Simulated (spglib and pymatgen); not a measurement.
Er$_{5}$(MoO$_{6}$)$_{2}$ structure problem

Er$_{5}$(MoO$_{6}$)$_{2}$: monoclinic, a = 12.2691 Å, b = 5.9541 Å, c = 7.2936 Å, α = 90.00°, β = 107.36°, γ = 90.00°.

**Question.** Compute d for (3 -2 2) and (3 3 -1) and their interplanar angle.

**Answer.** d(3 -2 2) = 1.811 Å, d(3 3 -1) = 1.773 Å, angle between normals 115.5°; both lie in the zone [-4 9 15].

**Question.** Compute d for (3 2 -1) and (312) and their interplanar angle.

**Answer.** d(3 2 -1) = 2.376 Å, d(312) = 2.130 Å, angle between normals 62.3°; both lie in the zone [5 -9 -3].

**Question.** Compute d for (210) and (3 -1 0) and their interplanar angle.

**Answer.** d(210) = 4.175 Å, d(3 -1 0) = 3.264 Å, angle between normals 77.8°; both lie in the zone [0 0 -1].

The structure is the DFT-relaxed one (GGA, GGA+U or r2SCAN) of Materials Project entry mp-1105166. By spglib and pymatgen, symprec 0.01 Å.
